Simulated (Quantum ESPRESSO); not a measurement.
## Quadrupole interaction in BeF$_{2}$

```xyz
9
Lattice="4.8650 0.0000 0.0000 -2.4325 4.2132 0.0000 0.0000 0.0000 5.3323" Properties=species:S:1:pos:R:3 pbc="T T T"
Be    -1.2163     2.1066     3.5549
Be     2.4325     0.0000     0.0000
Be     1.2163     2.1066     1.7774
F      2.4325     2.4490     2.6662
F     -0.9046     3.3311     4.4436
F      1.5279     0.8821     0.8887
F      0.0000     1.7643     2.6662
F      3.3371     0.8821     4.4436
F      0.9046     3.3311     0.8887
```
The cell comes from the Materials Project (a computed structure). It is BeF2 in P6₂22; whether this form has been observed was not checked. Stability against distortions was not tested.

Computed: field gradients by the PAW reconstruction of the field gradient on a scalar-relativistic PBE ground state (a modified build of Quantum ESPRESSO, JTH datasets), 22.5 Ha, k-mesh 5×5×4 through Γ.

| site | site symmetry | Vzz (10²¹ V/m²) | η_Q | ∣C_Q∣ (MHz) |
|---|---|---|---|---|
| Be (atoms 1, 2, 3) | 222 | under 0.2 | – | under 0.25 (⁹Be) |
| F (atoms 4, 5, 6, 7, 8, 9) | 2 | 11.27 | 0.06 | – |

Quadrupole moments taken as inputs (sizes, barn, from the tables of PySCF and pymatgen): ⁹Be 0.0529.

Principal values are ordered |Vxx| ≤ |Vyy| ≤ |Vzz|, η = (Vxx − Vyy)/Vzz, and C_Q = eQVzz/h is given by its size. Cores are frozen. Against all-electron runs on small test molecules, this scheme's |Vzz| missed by −6 to +4 % (−29 % in KF) on F.
